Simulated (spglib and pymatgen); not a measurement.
```
KRb2BiF6
1.0
    0.00000     4.81468     4.81468
    4.81468     0.00000     4.81468
    4.81468     4.81468     0.00000
K Rb Bi F
1 2 1 6
Cartesian
  4.81468   4.81468   4.81468
  7.22203   7.22203   7.22203
  2.40734   2.40734   2.40734
  0.00000   0.00000   0.00000
  7.35992   4.81468   4.81468
  2.26945   4.81469   4.81469
  4.81468   7.35992   4.81468
  4.81468   2.26945   4.81468
  4.81468   4.81468   7.35992
  4.81468   4.81468   2.26945
```

Q: Compute the reciprocal basis b1, b2, b3 (a_i·b_j = 2π δ_ij).

A: rows in 1/Å:
```
-0.6525   0.6525   0.6525
 0.6525  -0.6525   0.6525
 0.6525   0.6525  -0.6525
```

Zone volume 1.111 Å⁻³.

Q: Reduce the Γ-centred 8×8×8 Monkhorst–Pack mesh by symmetry and time reversal: how many points are left?

A: 29 of 512.

Coordinates from mp-554941 of the Materials Project (computed, not measured). Worked out with spglib and pymatgen to 0.01 Å.
